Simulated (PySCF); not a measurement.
Gas-phase reaction: InBr3 + 3 H2 ⇌ InH3 + 3 HBr

Computed with PySCF (xtb for GFN2) and rigid-rotor harmonic-oscillator thermochemistry at 1 bar. † marks an energy on the PBE0/def2-TZVP geometry and frequencies; other levels use their own. MP2 freezes the core. All species are closed-shell singlets. B3LYP is the form with VWN-RPA correlation. In: scalar-relativistic def2 core potential, no spin-orbit coupling. Br: all electrons, no relativistic terms. InH3: computed as isolated molecules; such fragments, hydroxides, amides, oligomers or adducts are transient or little studied in the gas. MP2 isn't extrapolated to the basis-set limit; its ΔH°(298 K) is 355.0 kJ in def2-SVP and 366.0 kJ in def2-TZVPP. The harmonic model lacks anharmonicity and excited electronic states, which grow with temperature; levels with a mode under 35 cm⁻¹ are left out. Soft modes under 120 cm⁻¹ make the harmonic entropy rough for InBr3.

| level | ΔE electronic, kJ | ΔH°(298 K), kJ | ΔS°(298 K), J/K | ΔG°(1600 K), kJ |
|---|---|---|---|---|
| B3LYP/def2-TZVP† | 336 | 333 | 59 | 268 |
| BLYP/def2-TZVP† | 335 | 332 | 59 | 267 |
| GFN2-xTB | 344 | 342 | 48 | 291 |
| MP2/def2-SVP† | 357 | 355 | 59 | 290 |
| PBE/def2-SVP | 316 | 312 | 56 | 251 |
| r2SCAN/def2-TZVP† | 362 | 359 | 59 | 295 |
| ωB97M-V/def2-TZVP† | 342 | 339 | 59 | 274 |
| ωB97X-V/def2-TZVP† | 342 | 340 | 59 | 275 |
ΔH° is lowest at PBE/def2-SVP and highest at r2SCAN/def2-TZVP†. No reference value is set beside these.
